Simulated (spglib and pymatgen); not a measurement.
**Yb$_{2}$V$_{2}$O$_{7}$: one structure**

An unreduced description of a crystal follows.

```xyz
22
Lattice="-6.5243 0.4869 -2.7298 9.0713 3.3240 -2.6781 0.2166 -10.1725 6.8729" Properties=species:S:1:pos:R:3 pbc="T T T"
O      0.6197    -1.5801    -0.1765
O     -4.2517    -9.0222     4.4496
O     -4.8019    -7.2539     2.5646
O     -1.7914    -2.6548    -0.2950
O     -3.7329    -4.2372     0.5475
O      3.2139    -1.5004    -0.6730
O     -0.5622    -3.9831     2.2199
O     -0.2191    -9.3231     6.1369
O      1.3552    -6.9676     2.7943
O      6.2245     3.0987    -3.5326
O      2.2412    -2.9558     1.3923
O     -1.4483    -7.9949     3.6220
O      3.8468    -7.1536     3.8368
O      5.7056    -1.6864     0.3695
V     -1.1135    -0.9027    -0.5155
V      3.5304    -4.3270     1.5819
V     -4.2674    -5.7455     1.5561
V     -4.3757    -0.6593    -1.8804
Yb    -1.0053    -5.9890     2.9209
Yb     3.4221     0.7593    -1.8545
Yb     0.1600     1.0027    -3.2194
Yb     0.2683    -4.0835     0.2170
```

Task: What is the symmetry of this crystal? Give space group, standard cell and sites.

Result: Cubic, point group m-3m, Pearson symbol cF88; the primitive cell holds 22 atoms. Sites, in one of the equivalent choices of origin:

Space group Fd-3m, origin choice 1 (No. 227); a = b = c = 10.0254 Å, α = β = γ = 90.00°

| atom | site | symmetry | x | y | z |
|---|---|---|---|---|---|
| Yb | 16c | .-3m | 0.1250 | 0.1250 | 0.1250 |
| V | 16d | .-3m | 0.6250 | 0.6250 | 0.6250 |
| O | 8a | -43m | 0.0000 | 0.0000 | 0.0000 |
| O | 48f | 2.mm | 0.0000 | 0.0000 | 0.3091 |

The structure is the DFT-relaxed one (GGA, GGA+U or r2SCAN) of Materials Project entry mp-18797. (spglib and pymatgen; tolerance 0.01 Å.)
